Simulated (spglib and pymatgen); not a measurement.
**Ba$_{3}$Sr(ClF)$_{4}$ in P4mm**

Space group P4mm (No. 99); a = b = 4.388 Å, c = 14.573 Å, α = β = γ = 90.00°

```
atom  site  symmetry       x       y       z
----  ----  --------  ------  ------  ------
Ba      1b       4mm  0.5000  0.5000  0.8964
Ba      1a       4mm  0.0000  0.0000  0.1079
Ba      1a       4mm  0.0000  0.0000  0.5980
Sr      1b       4mm  0.5000  0.5000  0.4008
Cl      1b       4mm  0.5000  0.5000  0.1862
Cl      1b       4mm  0.5000  0.5000  0.6724
Cl      1a       4mm  0.0000  0.0000  0.3286
Cl      1a       4mm  0.0000  0.0000  0.8202
F       2c      2mm.  0.0000  0.5000  0.0018
F       2c      2mm.  0.0000  0.5000  0.4929
```

Task: Decompose the zone-centre vibrations into irreducible representations and say which are IR or Raman active.

Result: Point group 4mm, 12 atoms in the primitive cell, 36 modes. Γ = 10A1 + 2B1 + 12E. Acoustic: A1 + E. IR active: 9A1 + 11E. Raman active: 9A1 + 2B1 + 11E. Silent: none. (Labels as in phonopy's character tables, standard setting.)

Coordinates from mp-1228025 of the Materials Project (computed, not measured). Worked out with spglib and pymatgen to 0.01 Å.
